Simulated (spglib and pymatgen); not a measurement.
Space group Fm-3m (No. 225); a = 10.026 Å, b = 10.026 Å, c = 10.026 Å, α = 90.00°, β = 90.00°, γ = 90.00°

```csv
atom,site,symmetry,x,y,z
Ba,8c,-43m,0.2500,0.2500,0.2500
Ba,4b,m-3m,0.5000,0.5000,0.5000
Sr,4a,m-3m,0.0000,0.0000,0.0000
```

Compute the powder pattern for Cu Kα radiation (λ = 1.54184 Å).

Simulated powder pattern, Cu Kα, λ = 1.54184 Å (kinematic, ideal powder, no thermal factors, no anomalous dispersion; the 30 strongest lines at most, above 1 %, up to 2θ = 90°):

```json
[
 {"2θ (°)": "15.31", "I/Imax (%)": "1.7", "hkl": "(111)"},
 {"2θ (°)": "25.12", "I/Imax (%)": "100", "hkl": "(220)"},
 {"2θ (°)": "29.55", "I/Imax (%)": "1.1", "hkl": "(311)"},
 {"2θ (°)": "35.83", "I/Imax (%)": "20", "hkl": "(400)"},
 {"2θ (°)": "44.26", "I/Imax (%)": "44", "hkl": "(422)"},
 {"2θ (°)": "51.57", "I/Imax (%)": "14", "hkl": "(440)"},
 {"2θ (°)": "58.20", "I/Imax (%)": "19", "hkl": "(620)"},
 {"2θ (°)": "64.38", "I/Imax (%)": "4.7", "hkl": "(444)"},
 {"2θ (°)": "70.26", "I/Imax (%)": "22", "hkl": "(642)"},
 {"2θ (°)": "75.93", "I/Imax (%)": "2.2", "hkl": "(800)"},
 {"2θ (°)": "81.46", "I/Imax (%)": "11", "hkl": "(822)+(660)"},
 {"2θ (°)": "86.91", "I/Imax (%)": "6.4", "hkl": "(840)"}
]
```

Structure: Materials Project mp-1183330, relaxed with DFT. (spglib and pymatgen; tolerance 0.01 Å.)
